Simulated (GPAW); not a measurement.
**Magnetic state of GdFe2N2 from several starts**

Does GdFe2N2 prefer parallel or opposed moments, or none?

Method: LDA; plane waves with GPAW's PAW setups, scalar-relativistic, in GPAW 26.7.0.

### 1. Set-up

It takes space group I4/mmm (No. 139, tetragonal). Conventional cell: a = 3.726 Å, b = 3.726 Å, c = 11.564 Å, α = 90.00°, β = 90.00°, γ = 90.00°. Gd has 8 N at 3.08 Å nearest. Nearest to Fe lie 4 N at 2.27 Å. N has 4 Fe at 2.27 Å and 4 Gd at 3.08 Å nearest. invented: EuFe2As2 (I4/mmm) with N for As, Gd for Eu. Farther neighbours and most contacts between anions are not listed.

Coordinates:

```cif
data_structure
_symmetry_space_group_name_H-M 'P 1'
_symmetry_Int_Tables_number 1
_cell_length_a 6.3541
_cell_length_b 6.3541
_cell_length_c 6.3541
_cell_angle_alpha 145.904
_cell_angle_beta 145.904
_cell_angle_gamma 48.989
_cell_volume 80.26
loop_
_atom_site_label
_atom_site_type_symbol
_atom_site_fract_x
_atom_site_fract_y
_atom_site_fract_z
_atom_site_occupancy
Gd1 Gd 0.00000 0.00000 0.00000 1
Fe2 Fe 0.25000 0.75000 0.50000 1
Fe3 Fe 0.75000 0.25000 0.50000 1
N4 N 0.36250 0.36250 0.00000 1
N5 N 0.63750 0.63750 0.00000 1
```

The cell is a made-up one and need not be a known phase.

The settings of this session are not all sound (see the inputs), so it shows what such settings give, not the properties of the crystal.

### 2. Run 1 (ferro +++)

Parallel moments need no larger cell; this start tests for a ferromagnetic state only.

The input, order1.py:

```python
import json
import numpy as np
from ase import Atoms
from ase.parallel import paropen, parprint
from gpaw import GPAW

atoms = Atoms(['Gd', 'Fe', 'Fe', 'N', 'N'],
    cell=[[-1.862849, 1.862849, 5.782215],
         [1.862849, -1.862849, 5.782215],
         [1.862849, 1.862849, -5.782215]],
    scaled_positions=[[0.0, 0.0, 0.0],
         [0.25, 0.75, 0.5],
         [0.75, 0.25, 0.5],
         [0.3625, 0.3625, 0.0],
         [0.6375, 0.6375, 0.0]],
    pbc=True,
    magmoms=[7.0, 4.0, 4.0, 0.0, 0.0])
atoms.calc = GPAW(mode={'name': 'pw', 'ecut': 700},
    xc='LDA',
    kpts={'size': (6, 6, 6), 'gamma': True},
    occupations={'name': 'fermi-dirac', 'width': 0.05},
    convergence={'density': 1e-05, 'energy': 1e-05},
    maxiter=200,
    symmetry={'tolerance': 1e-4},
    txt='order1.txt')
e = atoms.get_potential_energy(force_consistent=True)
res = {'free_energy': e, 'energy_sigma0': atoms.get_potential_energy(), 'fermi_energy': atoms.calc.get_fermi_level()}
res['moments'] = atoms.get_magnetic_moments().tolist()
res['total'] = atoms.get_magnetic_moment()
parprint('site moments (muB):', np.round(res['moments'], 3))
parprint(f"total moment: {res['total']:.3f} muB")
parprint(f'free energy: {e:.6f} eV')
atoms.calc.write('order1.gpw')
with paropen('results.json', 'w') as f:
    json.dump(res, f)
```

Launch:

```
> OMP_NUM_THREADS=1 mpirun -n 2 gpaw python order1.py > order1.log
```

Numbers of over 12 decimals in the logs are rounded to 6 here.

The log of the run:

```text
UserWarning: The angles between your unit-cell vectors are 145.9, 145.9 and 49.0 degrees.  Results may be wrong!  Please Niggli-reduce your unit-cell so that the angles are closer to 90 degrees:

  from ase.build import niggli_reduce
  niggli_reduce(atoms)

UserWarning: The angles between your unit-cell vectors are 145.9, 145.9 and 49.0 degrees.  Results may be wrong!  Please Niggli-reduce your unit-cell so that the angles are closer to 90 degrees:

  from ase.build import niggli_reduce
  niggli_reduce(atoms)

site moments (muB): [6.747 2.851 2.851 0.05  0.05 ]
total moment: 13.186 muB
free energy: -50.442004 eV

--- order1.txt ---
Input parameters:
  mode=PW(ecut=700),
  convergence={'density': 1e-05, 'energy': 1e-05},
  kpts=MonkhorstPack(size=(6, 6, 6), gamma=True),
  maxiter=200,
  occupations=Occupations(name='fermi-dirac', width=0.05),
  symmetry=Symmetry(tolerance=0.0001),
  xc=XC(name='LDA')

Diagonalizing LCAO Hamiltonian
Converting LCAO to pw mode

       N

       NFe

            Fe

       Gd

Atoms  # Å, Bohr magnetons
|   | symbol |         x |         y |        z |    initial magnetic moments |
|---|--------|-----------|-----------|----------|-----------------------------|
| 0 |     Gd |  0.000000 |  0.000000 | 0.000000 | ( 0.0000,  0.0000,  7.0000) |
| 1 |     Fe |  1.862849 |  0.000000 | 2.891107 | ( 0.0000,  0.0000,  4.0000) |
| 2 |     Fe | -0.000000 |  1.862849 | 2.891107 | ( 0.0000,  0.0000,  4.0000) |
| 3 |      N |  0.000000 | -0.000000 | 4.192106 | ( 0.0000,  0.0000,  0.0000) |
| 4 |      N | -0.000000 |  0.000000 | 7.372324 | ( 0.0000,  0.0000,  0.0000) |

Unit cell  # Å
| periodic |         x |         y |         z |  lengths |     angles |
|----------|-----------|-----------|-----------|----------|------------|
|      yes | -1.862849 |  1.862849 |  5.782215 | 6.354087 | 145.903929 |
|      yes |  1.862849 | -1.862849 |  5.782215 | 6.354087 | 145.903929 |
|      yes |  1.862849 |  1.862849 | -5.782215 | 6.354087 |  48.989483 |

Number of symmetries: 16

BZ-sampling:
  Number of BZ points: 216
  Number of IBZ points: 30

  Monkhorst-Pack size: [6, 6, 6]
  Monkhorst-Pack shift: [0.083333, 0.083333, 0.083333]

K-points  # in reciprocal-cell coordinates
|     |                                coordinates |     weight |
|-----|--------------------------------------------|------------|
|   0 | (  0.00000000,   0.00000000,   0.00000000) | 0.00462963 |
|   1 | (  0.16666667,  -0.16666667,   0.00000000) | 0.01851852 |
|   2 | (  0.16666667,  -0.16666667,   0.16666667) | 0.01851852 |
|   3 | (  0.16666667,   0.00000000,   0.00000000) | 0.03703704 |
|   4 | (  0.16666667,   0.16666667,  -0.16666667) | 0.00925926 |
|   5 | (  0.33333333,  -0.33333333,   0.00000000) | 0.01851852 |
|   6 | (  0.33333333,  -0.33333333,   0.16666667) | 0.03703704 |
|   7 | (  0.33333333,  -0.33333333,   0.33333333) | 0.01851852 |
|   8 | (  0.33333333,  -0.16666667,   0.00000000) | 0.07407407 |
|   9 | (  0.33333333,  -0.16666667,   0.16666667) | 0.03703704 |
| ... |                                            |            |
|  29 | (  0.50000000,   0.50000000,   0.50000000) | 0.00462963 |

Plane wave coefficients: 3400
Cutoff: 700.0 eV

Spin-components: 2 (collinear spins)
Bands:           40
Projectors:      30
Spin-degeneracy: 1
Datatype:        complex128

Parallelization:
  kpt:    2
  domain: 1
  band:   1

Density:
  Valence electrons: 44.0
  Components: 2
  Grid points: [40 40 40]
  Charge: 0.0  # |e|

Potential:
  Grid points: [40 40 40]

species:
  Gd:
    name:    Gadolinium
    Z:       64.0
    valence: 18
    core:    46
    charge:  0.0  # [|e|]
    compensation charges:
      type: gauss
      rc: 0.35  # [Å]
      lmax: 2
    cutoffs:
      filter: 1.17  # [Å]
      core: 1.83  # [Å]
    projectors
    | kind |    occ | energy [eV] | rcut [Å] |
    |------|--------|-------------|----------|
    |   5s |  2.000 |     -49.872 |    1.164 |
    |   6s |  2.000 |      -4.269 |    1.164 |
    |   5p |  6.000 |     -27.365 |    1.164 |
    |   6p |  0.000 |      -1.392 |    1.164 |
    |   5d |  1.000 |      -2.689 |    1.164 |
    |   4f |  7.000 |      -8.895 |    1.164 |
    |    d |        |      24.522 |    1.164 |
    |    f |        |      18.316 |    1.164 |

    Using partial waves for Gd as LCAO basis

  Fe:
    name:    Iron
    Z:       26.0
    valence: 8
    core:    18
    charge:  0.0  # [|e|]
    compensation charges:
      type: gauss
      rc: 0.33  # [Å]
      lmax: 2
    cutoffs:
      filter: 2.06  # [Å]
      core: 2.67  # [Å]
    projectors
    | kind |    occ | energy [eV] | rcut [Å] |
    |------|--------|-------------|----------|
    |   4s |  2.000 |      -5.481 |    1.164 |
    |   4p |  0.000 |      -1.431 |    1.058 |
    |   3d |  6.000 |      -7.753 |    1.058 |
    |    s |        |      21.730 |    1.164 |
    |    p |        |      25.780 |    1.058 |
    |    d |        |      19.459 |    1.058 |

    Using partial waves for Fe as LCAO basis

  N:
    name:    Nitrogen
    Z:       7.0
    valence: 5
    core:    2
    charge:  0.0  # [|e|]
    compensation charges:
      type: gauss
      rc: 0.18  # [Å]
      lmax: 2
    cutoffs:
      filter: 1.11  # [Å]
      core: 0.96  # [Å]
    projectors
    | kind |    occ | energy [eV] | rcut [Å] |
    |------|--------|-------------|----------|
    |   2s |  2.000 |     -18.420 |    0.603 |
    |   2p |  3.000 |      -7.237 |    0.529 |
    |    s |        |       8.791 |    0.603 |
    |    p |        |      19.974 |    0.529 |
    |    d |        |       0.000 |    0.577 |

    Using partial waves for N as LCAO basis

Reference energy: -378553.647692  # eV

eigensolver:
  PPCG
  Converge bands: occupied
  niter=2

density mixing:
  MSR1-Mixer
  Pratt-step length: 0.05
  Maximum mixing coefficient: 0.75
  Old densities: 10
  SVD Regularization: 0.005
  Good broyden scale: 1.0
  Trust region scale: 1.0
  Backstep threshold: 4.0
  History deletion threshold: 6.0
  Fourier metric: weight=20.0, sigma=0.015

occupation numbers:
  Fermi-Dirac:
    width: 0.0500  # eV

poisson solver:
  ecut: 5600.0  # eV

xc functional:
  name: None

convergence criteria:
- Maximum integral of absolute [dens]ity change: 1e-05 electrons / valence electron
- Maximum [total energy] change in last 3 cyles: 1e-05 eV / valence electron
- Maximum integral of absolute [eigenst]ate change: 4e-08 eV^2 / valence electron
maximum number of iterations: 200

SCF iterations
|iter     |      energy | eigst |  dens |  magmom |
|---------|-------------|-------|-------|---------|
|iter:   1|       0s |  -87.300917 | +0.43 |       | +15.0115|
|iter:   2|      24s |  -60.547332 | +0.45 | -0.14 | +14.2962|
|iter:   3|      48s |  -52.705696 | -0.71 | -0.26 | +14.1415|
|iter:   4|      71s |  -51.922610 | -1.89 | -0.91 | +14.1210|
|iter:   5|      95s |  -50.526369 | -1.23 | -0.96 | +14.0216|
|iter:   6|     118s |  -50.490458 | -2.38 | -1.05 | +13.9262|
|iter:   7|     142s |  -50.467763 | -1.63 | -1.11 | +13.5397|
|iter:   8|     166s |  -50.411952 | -2.15 | -1.21 | +13.4546|
|iter:   9|     189s |  -50.401397 | -2.36 | -1.39 | +13.3157|
|iter:  10|     213s |  -50.402328 | -3.24 | -1.64 | +13.2038|
|iter:  11|     236s |  -50.410370 | -4.08 | -1.90 | +13.1677|
|iter:  12|     260s |  -50.425604 | -3.13 | -1.87 | +13.0828|
|iter:  13|     284s |  -50.448985 | -2.73 | -1.74 | +13.0733|
|iter:  14|     308s |  -50.438995 | -4.40 | -1.86 | +13.0928|
|iter:  15|     331s |  -50.419462 | -3.34 | -1.95 | +13.1322|
|iter:  16|     355s |  -50.419385 | -4.76 | -2.71 | +13.1520|
|iter:  17|     379s |  -50.419345c| -5.30 | -2.93 | +13.1677|
|iter:  18|     402s |  -50.419453c| -5.75 | -3.20 | +13.1798|
|iter:  19|     426s |  -50.419122c| -5.73 | -3.31 | +13.1854|
|iter:  20|     450s |  -50.419251c| -6.36 | -3.66 | +13.1845|
|iter:  21|     473s |  -50.419210c| -7.08 | -3.92 | +13.1857|
|iter:  22|     497s |  -50.419199c| -7.51c| -4.37 | +13.1863|
|iter:  23|     510s |  -50.419203c| -7.66c| -4.89 | +13.1862|
|iter:  24|     521s |  -50.419200c| -8.03c| -5.07c| +13.1863|

Converged in 24 steps
Energy contributions relative to reference atoms: (reference = -378553.647692)

Energy contributions:
  Kinetic:          42.960111
  Coulomb:         -42.568615
  Zero:             -0.705918
  External:          0.000000
  Xc:              -50.081974
  Entropy:          -0.045608
  Spinorbit:         0.000000
  ----------------------------
  Free energy:     -50.442004
  Extrapolated:    -50.419200

dipole moment: (-19.575467, -19.575467, -3.131044)  # |e|*Ang

Total magnetic moment: (0.000000, 0.000000, 13.186321)

Local magnetic moments
|        x |        y |        z |
|----------|----------|----------|
| 0.000000 | 0.000000 | 6.746921 |  # Gd   0
| 0.000000 | 0.000000 | 2.851421 |  # Fe   1
| 0.000000 | 0.000000 | 2.851421 |  # Fe   2
| 0.000000 | 0.000000 | 0.049962 |  # N    3
| 0.000000 | 0.000000 | 0.049962 |  # N    4

Fermi level: 7.343
Eigenvalues  # (at kpt = [0.000, 0.000, 0.000])
| band index |      eig [eV] | occ [0-1] |      eig [eV] | occ [0-1] |
|------------|---------------|-----------|---------------|-----------|
|          0 |       -38.181 |     1.000 |       -35.264 |     1.000 |
|        ... |               |           |               |           |
|         13 |         2.854 |     1.000 |         6.658 |     1.000 |
|         14 |         2.888 |     1.000 |         7.349 |     0.471 |
|         15 |         3.171 |     1.000 |         7.378 |     0.334 |
|         16 |         3.171 |     1.000 |         7.572 |     0.010 |
|         17 |         3.710 |     1.000 |         7.639 |     0.003 |
|         18 |         4.095 |     1.000 |         7.639 |     0.003 |
|         19 |         4.095 |     1.000 |         7.719 |     0.001 |
|         20 |         5.113 |     1.000 |         7.772 |     0.000 |
|         21 |         5.309 |     1.000 |         7.772 |     0.000 |
|         22 |         5.771 |     1.000 |         7.780 |     0.000 |
|         23 |         5.889 |     1.000 |         8.114 |     0.000 |
|         24 |         5.889 |     1.000 |         8.291 |     0.000 |
|         25 |         6.314 |     1.000 |         8.291 |     0.000 |
|         26 |         6.638 |     1.000 |         8.732 |     0.000 |
|         27 |         6.956 |     1.000 |         8.829 |     0.000 |
|         28 |         7.574 |     0.010 |         9.270 |     0.000 |
|        ... |               |           |               |           |
|         39 |        15.361 |     0.000 |        16.280 |     0.000 |

No gap
No difference between direct/indirect transitions
```

Elapsed: 9.5 min, on 2 MPI ranks of Arm Neoverse N1, shared host; peak memory 0.88 GiB; 19 min of CPU time.

The program warns that the cell vectors are strongly skewed. A reduced cell would be the safer input.

Spin moment in the augmentation sphere by atom:

```
atom  spin moment in the augmentation sphere (μB)
 Gd1                                         6.75
 Fe2                                         2.85
 Fe3                                         2.85
  N4                                         0.05
  N5                                         0.05
```

Read from the output:

```
magnetization : 13.19 μB
final state   : ferromagnetic
```

After 24 cycles the largest moment stands at 6.75 μB.

[end of part 1 of 2]

[Logs and program files are shortened in this print: banners, set-up blocks, solver, clock and traceback lines can be left out without a mark of their own.]

[Logs are printed without paths, hosts, clocks, repeated set-up lines and the standing remarks that a program may print on its own settings, such as how far it seeks lower states.]

[Hosts, paths, dates, database ids (printed as entryN), source tags and the programs' standing remarks are cut or masked in the printed files.]

[Where a cell is said to come from a database of computed structures, the database is the Materials Project.]
